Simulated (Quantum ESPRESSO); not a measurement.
Quantum ESPRESSO run on BaF2 (I4mm, 3 atoms in the cell): self-consistent single point.

Level of theory: PBE, SSSP 1.1.2 efficiency (PBE) pseudopotentials (plane waves; Quantum ESPRESSO).

The change in words: lattice scaled by 0.98; K_POINTS: automatic 3 3 3 0 0 0 → automatic 13 13 13 0 0 0. Reference geometry:
```yaml
crystal:
  lattice:
    - [0.00000, 3.09070, 3.09070]
    - [3.09070, 0.00000, 3.09070]
    - [3.09070, 3.09070, 0.00000]
  atoms:
    - { symbol: Ba, position: [0.00809, 0.00809, 0.99191] }
    - { symbol: F, position: [0.25000, 0.25000, 0.25000] }
    - { symbol: F, position: [0.75000, 0.75000, 0.75000] }
```

Reference input (self-consistent single point, DFT, PBE, plane waves, SSSP 1.1.2 efficiency (PBE) pseudopotentials): ecutwfc = 45 Ry; ecutrho = 360 Ry; occupations = smearing; smearing = fd; degauss = 0.000734986 Ry; potentials = {Ba: Ba.pbe-spn-kjpaw_psl.1.0.0.UPF, F: f_pbe_v1.4.uspp.F.UPF}; K_POINTS = automatic 3 3 3 0 0 0; conv_thr = 1e-09 Ry; mixing_beta = 0.4. This run's input differs from it in these lines:

```diff
@@ -10,3 +10,3 @@
  ibrav = 0
- celldm(1) = 8.259822546
+ celldm(1) = 8.094626095
  nat = 3
@@ -31,7 +31,7 @@
 ATOMIC_POSITIONS {bohr}
-Ba    0.000000000    0.000000000    0.094488847
-F     2.920288267    2.920288267    2.920288267
-F     8.760864800    8.760864800    8.760864800
+Ba    0.000000000    0.000000000    0.092599070
+F     2.861882501    2.861882501    2.861882501
+F     8.585647504    8.585647504    8.585647504
 K_POINTS {automatic}
-3 3 3  0 0 0
+13 13 13  0 0 0
```

The program printed (abridged):

```
     Self-consistent Calculation

     iteration #  1     ecut=    45.00 Ry     beta= 0.40

     total energy              =    -533.84732459 Ry
     estimated scf accuracy    <       0.42036689 Ry

     iteration #  2     ecut=    45.00 Ry     beta= 0.40

     total energy              =    -533.94236473 Ry
     estimated scf accuracy    <       0.02799051 Ry

     iteration #  3     ecut=    45.00 Ry     beta= 0.40

     total energy              =    -533.94516672 Ry
     estimated scf accuracy    <       0.00796450 Ry

   [... 15 blocks of this kind left out ...]

     iteration # 19     ecut=    45.00 Ry     beta= 0.40

     total energy              =    -533.94576606 Ry
     estimated scf accuracy    <       0.00000001 Ry

     iteration # 20     ecut=    45.00 Ry     beta= 0.40
     End of self-consistent calculation

     Number of k-points >= 100: set verbosity='high' to print the bands.

     the Fermi energy is     7.5741 ev

!    total energy              =    -533.94576606 Ry
     estimated scf accuracy    <          6.8E-11 Ry
     smearing contrib. (-TS)   =       0.00000000 Ry
     internal energy E=F+TS    =    -533.94576606 Ry

     convergence has been achieved in  20 iterations

     Forces acting on atoms (cartesian axes, Ry/au):

     atom    1 type  1   force =     0.00000000   -0.00000000   -0.00968566
     atom    2 type  2   force =     0.00000000    0.00000000    0.00484283
     atom    3 type  2   force =     0.00000000    0.00000000    0.00484283

     Total force =     0.011862     Total SCF correction =     0.000001

          total   stress  (Ry/bohr**3)                   (kbar)     P=       68.85
   0.00046932   0.00000000  -0.00000000           69.04        0.00       -0.00
   0.00000000   0.00046932   0.00000000            0.00       69.04        0.00
   0.00000000  -0.00000000   0.00046549            0.00       -0.00       68.48

   JOB DONE.
```

The run converged in 20 iterations. Against the reference run the free energy goes up by 32.5 meV/atom, the pressure goes from 2.39 to 6.89 GPa, the largest force goes from 0.188 to 0.249 eV/Å and the gap on the mesh goes from 6.903 to 7.088 eV.

The starting cell has typed, rounded lattice constants, without a prior relaxation at this level. Its lattice was rescaled by up to half a per cent. One atom was moved a little off its site on purpose. For this run, on top of that: lattice scaled by 0.98. With a pressure of about 7 GPa the cell is away from its equilibrium volume at this level.

Cost on one core of a shared machine: roughly 3 min.
